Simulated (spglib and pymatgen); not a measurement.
Film: Cs2NaPbF6, Fm-3m (No. 225), a = b = c = 9.3123 Å, α = β = γ = 90.00°.

Substrate: SrTiO3, Pm-3m (No. 221), a = b = c = 3.9127 Å, α = β = γ = 90.00°; face (001).

Find a small coincidence cell for low-index faces of Cs2NaPbF6 on SrTiO3 (001), and its misfit.

Several could match; the one computed here: lattice matching after Zur and McGill, cells up to 250 Å², about 3 % in length and 1 % in angle, strain as put on the film; geometry alone, chemistry at the interface ignored.

```tsv
film face	film meshes	substrate meshes	area (Å²)	side 1 (Å)	side 2 (Å)	angle (°)	strain 1 (%)	strain 2 (%)
(001)	none	–	–	–	–	–	–	–
(110)	3	12	183.7	11.07	16.60	90.0	-3.0	+2.9
(111)	5	12	183.7	11.07	17.50	71.6	-3.0	+0.4
(211)	none	–	–	–	–	–	–	–
```

SrTiO3: Coordinates from mp-5229 of the Materials Project (computed, not measured).

Structure: Materials Project mp-989556, relaxed with DFT. (spglib and pymatgen; tolerance 0.01 Å.)
